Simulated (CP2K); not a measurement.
CP2K 2026.2, DFT, PBE, Gaussian and plane waves, DZVP-MOLOPT bases, GTH-PBE potentials: fcc Al, atoms displaced (Al48), 48 atoms. Basis and mesh were picked for this test and aren't claimed converged.

```yaml
cell: 8.10, 8.10, 12.15 Å; 90, 90, 90°
distance_to_the_nearest_atom: 2.75 to 2.85 Å
task: scf
basis: Al=DZVP-MOLOPT-SR-GTH-q3
GLOBAL/RUN_TYPE: ENERGY_FORCE
GLOBAL/PRINT_LEVEL: LOW
QS/METHOD: GPW
QS/EPS_DEFAULT: 1e-12
MGRID/CUTOFF: 280 Ry
MGRID/REL_CUTOFF: 50 Ry
SCF/SCF_GUESS: ATOMIC
SCF/EPS_SCF: 1e-06
SCF/MAX_SCF: 150
SCF/DIAGONALIZATION/ALGORITHM: STANDARD
SCF/ADDED_MOS: 17
SCF/SMEAR/METHOD: FERMI_DIRAC
SCF/SMEAR/ELECTRONIC_TEMPERATURE: [K] 1000
GLOBAL/PREFERRED_DIAG_LIBRARY: ELPA (default)
SCF/MIXING/BETA: 0.5 (default)
MGRID/NGRIDS: 4 (default)
basis_functions: 624
```

Machine: one whole node, AMD EPYC (Zen 5), 96 cores on 1 socket, no SMT, 12 L3 cache groups; 94 cores' worth of CPU time may be used.

Wall times, medians of two to five repeats, each run alone on the node (launch to exit). Processes are pinned to neighbouring cores unless said otherwise. The build: conda-forge: MPICH, OpenMP, OpenBLAS, FFTW, ScaLAPACK, ELPA, COSMA, DBCSR on BLAS; another build can shift the numbers. Scratch files lie in a memory file system.

All on 24 ranks. Base settings, kept where nothing else is said: SCF/MIXING/METHOD = BROYDEN_MIXING, SCF/MIXING/ALPHA = 0.15, SCF/MIXING/NBUFFER = 8, SCF/MIXING/NSKIP = 0 (default). The candidates, on 24 cores each, agree within 1.0 meV/atom in energy, 10 meV/Å in forces (largest component):
A. the base settings
B. SCF/MIXING/NBUFFER = 14
C. SCF/MIXING/NBUFFER = 2
D. SCF/MIXING/METHOD = KERKER_MIXING
E. SCF/MIXING/ALPHA = 0.2
F. SCF/MIXING/ALPHA = 0.8
G. SCF/MIXING/NSKIP = 2

Task: Which would you take for the shortest time to solution?

Result: E and F and A, at 3.2 s to 3.4 s, level within 8 % or the scatter of repeats. At the other end D takes 2.4× as long.

| candidate | wall time | repeats | SCF steps |
|---|---|---|---|
| E | 3.2 s | 3 runs within 1 % | 15 |
| F | 3.3 s | 3 runs within 1 % | 16 |
| A | 3.4 s | 3 runs within 1 % | 17 |
| B | 3.5 s | 3 runs within 1 % | 17 |
| G | 3.5 s | 3 runs within 1 % | 18 |
| C | 4.1 s | 3 runs within 2 % | 23 |
| D | 7.7 s | 3 runs within 1 % | 52 |

Launch, exit and the like take 0.96 s of the 3.2 s.
